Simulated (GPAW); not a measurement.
Worked example: zone-centre phonon calculation of Ge (Fd-3m, 2 atoms in the cell) in GPAW.

Computed with PBE, GPAW PAW datasets PBE (gpaw-data 1.0.1) (plane waves; GPAW).

```xyz
2
Lattice="0.0000 2.8431 2.8431 2.8431 0.0000 2.8431 2.8431 2.8431 0.0000" Properties=species:S:1:pos:R:3 pbc="T T T"
Ge     0.0000     0.0000     0.0000
Ge     1.4216     1.4216     1.4216
```

Reference input (self-consistent single point, DFT PBE, plane waves, GPAW PAW datasets PBE (gpaw-data 1.0.1)): mode = pw; ecut = 600 eV; xc = PBE; kpts = 8 8 8; mesh shift (steps) = 0 0 0; occupations.name = fermi-dirac; occupations.width = 0.01 eV; nbands = -4; convergence.forces = 0.001 eV/Å; convergence.bands = -2; symmetry.symmorphic = false; symmetry.tolerance = 0.0005. This run's input differs from it in these lines:

```diff
@@ -2,2 +2,3 @@
 from ase.units import GPa
+from ase.vibrations import Vibrations
 from gpaw import GPAW
@@ -12,3 +13,3 @@
 
-calc = GPAW(mode={'name': 'pw', 'ecut': 600},
+calc = GPAW(mode={'name': 'pw', 'ecut': 300},
             xc='PBE',
@@ -16,5 +17,5 @@
             occupations={'name': 'fermi-dirac', 'width': 0.01},
-            nbands=-4,
-            convergence={'forces': 0.001, 'bands': -2},
-            symmetry={'symmorphic': False, 'tolerance': 0.0005},
+            nbands=-6,
+            convergence={'forces': 0.001, 'density': 1e-05},
+            symmetry={'point_group': False},
             maxiter=120)
@@ -31 +32,6 @@
 
+vib = Vibrations(atoms, delta=0.02)
+vib.run()
+vib.summary()
+frequencies = vib.get_frequencies()
+
```

The program printed (abridged):

```
     iter     time        total  log10-change:
                         energy   eigst   dens  force
iter:   1 --:--:--    -9.032624
iter:   2 --:--:--    -9.031232   -2.57  -0.89
iter:   3 --:--:--    -9.022681   -2.09  -0.91
iter:   4 --:--:--    -9.006361   -3.47  -1.29
iter:   5 --:--:--    -9.014734   -3.81  -1.80
iter:   6 --:--:--    -9.003290   -3.27  -1.53
iter:   7 --:--:--    -9.003333   -4.60  -3.11
iter:   8 --:--:--    -9.003344c  -5.65  -2.78
iter:   9 --:--:--    -9.003302c  -5.93  -2.75
iter:  10 --:--:--    -9.003301c  -7.27  -3.34
iter:  11 --:--:--    -9.003300c  -7.32  -3.50
iter:  12 --:--:--    -9.003300c  -8.01c -4.11
iter:  13 --:--:--    -9.003300c  -9.07c -5.10c
iter:  14 --:--:--    -9.003300c -10.35c -5.16c -4.88c
Converged after 14 iterations.

Dipole moment: (-3.193043, -3.193043, -3.193042) |e|*Ang

Energy contributions relative to reference atoms: (reference = -114195.275705)

Kinetic:        +24.515395
Potential:      -21.944345
External:        +0.000000
XC:             -11.532057
Entropy (-ST):   -0.000076
Local:           -0.042255
SIC:             +0.000000
--------------------------
Free energy:     -9.003338
Extrapolated:    -9.003300

Showing only first 2 kpts
 Kpt  Band  Eigenvalues  Occupancy
  0     2      5.82069    1.33681
  0     3      5.82070    1.33657
  0     4      5.82070    1.33655
  0     5      8.37197    0.00000

  1     2      5.49150    2.00000
  1     3      5.49150    2.00000
  1     4      6.82294    0.00000
  1     5      8.81482    0.00000

Fermi level: 5.82770

No gap
   [... lines left out ...]
Atomic positions and initial magnetic moments
Free energy:     -9.001271
Fermi level: 5.86759
Gap: 0.092 eV
Atomic positions and initial magnetic moments
Free energy:     -9.001271
Fermi level: 5.86760
Gap: 0.092 eV
Atomic positions and initial magnetic moments
Free energy:     -9.001271
   [... lines left out ...]
No difference between direct/indirect transitions

Forces in eV/Ang:
  0 Ge   -0.00000   -0.00000    0.21745
  1 Ge    0.00000    0.00000   -0.21781

---------------------
  #    meV     cm^-1
---------------------
  0    0.7       6.0
  1    0.8       6.5
  2    0.9       7.4
  3   35.4     285.4
  4   35.4     285.4
  5   35.4     285.5
---------------------
Zero-point energy: 0.054 eV
```

The run converged in 14 iterations. GPAW prints stress with tension positive. 

Summary of the result:
| Quantity | Value |
|---|---|
| Zone-centre frequencies (cm⁻¹; negative means imaginary) | 6, 7, 7, 285, 285, 285 |

At such cutoffs GPAW's stress carries a finite-basis (Pulay) error, which enters relaxed cells too; its log prints stress with tension positive.

The starting cell has typed, rounded lattice constants, without a prior relaxation at this level. Its lattice was rescaled by up to half a per cent. The log's line on a gap gives a spacing of levels on this mesh, which the program prints for metals too.

Cost on one core of a shared machine: roughly 5 min.
